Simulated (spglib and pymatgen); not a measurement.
Rb(CoS)2: one structure

A powder of Rb(CoS)2 is tetragonal.

Simulated powder pattern, Ag Kα, λ = 0.560885 Å (kinematic, ideal powder, no thermal factors, no anomalous dispersion; the 18 strongest lines at most, above 1 %, up to 2θ = 30°):

```json
[
 {"2θ (°)": "4.56", "I/Imax (%)": "34"},
 {"2θ (°)": "8.96", "I/Imax (%)": "15"},
 {"2θ (°)": "9.12", "I/Imax (%)": "42"},
 {"2θ (°)": "11.04", "I/Imax (%)": "97"},
 {"2θ (°)": "13.09", "I/Imax (%)": "100"},
 {"2θ (°)": "14.34", "I/Imax (%)": "16"},
 {"2θ (°)": "15.30", "I/Imax (%)": "14"},
 {"2θ (°)": "17.38", "I/Imax (%)": "47"},
 {"2θ (°)": "18.30", "I/Imax (%)": "14"},
 {"2θ (°)": "18.43", "I/Imax (%)": "72"},
 {"2θ (°)": "19.66", "I/Imax (%)": "22"},
 {"2θ (°)": "20.64", "I/Imax (%)": "32"},
 {"2θ (°)": "22.39", "I/Imax (%)": "9.1"},
 {"2θ (°)": "22.60", "I/Imax (%)": "8.5"},
 {"2θ (°)": "24.67", "I/Imax (%)": "16"},
 {"2θ (°)": "25.34", "I/Imax (%)": "20"},
 {"2θ (°)": "28.03", "I/Imax (%)": "19"},
 {"2θ (°)": "28.48", "I/Imax (%)": "8.7"}
]
```

Index the lines and give the lattice centring and cell parameters.

Centring I, a = 3.7124 Å, b = 3.7124 Å, c = 14.1112 Å, α = 90.00°, β = 90.00°, γ = 90.00°. Lines: 4.56° (002), 8.96° (101), 9.12° (004), 11.04° (103), 13.09° (112), 14.34° (105), 15.30° (114), 17.38° (200), 18.30° (008), 18.43° (116), 19.66° (204), 20.64° (213), 22.39° (109), 22.60° (215), 24.67° (220), 25.34° (208), 28.03° (312), 28.48° (219). The structure behind the pattern has space group I4/mmm (No. 139); the lines alone need not fix it.

Structure: Materials Project mp-560663, relaxed with DFT. By spglib and pymatgen, symprec 0.01 Å.
